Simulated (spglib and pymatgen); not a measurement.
# Ni2Ge in Pnma

```cif
data_Ge4Ni8
_chemical_formula_sum 'Ni8 Ge4'
_space_group_name_H-M_alt 'Pnma'
_space_group_IT_number 62
_space_group_name_Hall '-P 2ac 2n'
_cell_length_a 5.09613
_cell_length_b 3.78795
_cell_length_c 7.17852
_cell_angle_alpha 90.000
_cell_angle_beta 90.000
_cell_angle_gamma 90.000
loop_
_space_group_symop_operation_xyz
  'x, y, z'
  '-x, -y, -z'
  '-x+1/2, -y, z+1/2'
  'x+1/2, y, -z+1/2'
  'x+1/2, -y+1/2, -z+1/2'
  '-x+1/2, y+1/2, z+1/2'
  '-x, y+1/2, -z'
  'x, -y+1/2, z'
loop_
_atom_site_label
_atom_site_type_symbol
_atom_site_symmetry_multiplicity
_atom_site_Wyckoff_symbol
_atom_site_fract_x
_atom_site_fract_y
_atom_site_fract_z
_atom_site_occupancy
Ni1 Ni 4 c 0.17095 0.75000 0.44045 1
Ni2 Ni 4 c 0.45548 0.25000 0.29344 1
Ge1 Ge 4 c 0.21260 0.75000 0.11401 1
```

How many optical modes are there at Γ, of which symmetry, and which show in IR and Raman spectra?

Point group mmm, 12 atoms in the primitive cell, 36 modes. Γ = 6Ag + 3B1g + 6B2g + 3B3g + 3Au + 6B1u + 3B2u + 6B3u. Acoustic: B1u + B2u + B3u. IR active: 5B1u + 2B2u + 5B3u. Raman active: 6Ag + 3B1g + 6B2g + 3B3g. Silent: 3Au. (Labels as in phonopy's character tables, standard setting.)

The structure is the DFT-relaxed one (GGA, GGA+U or r2SCAN) of Materials Project entry mp-17383. Worked out with spglib and pymatgen to 0.01 Å.
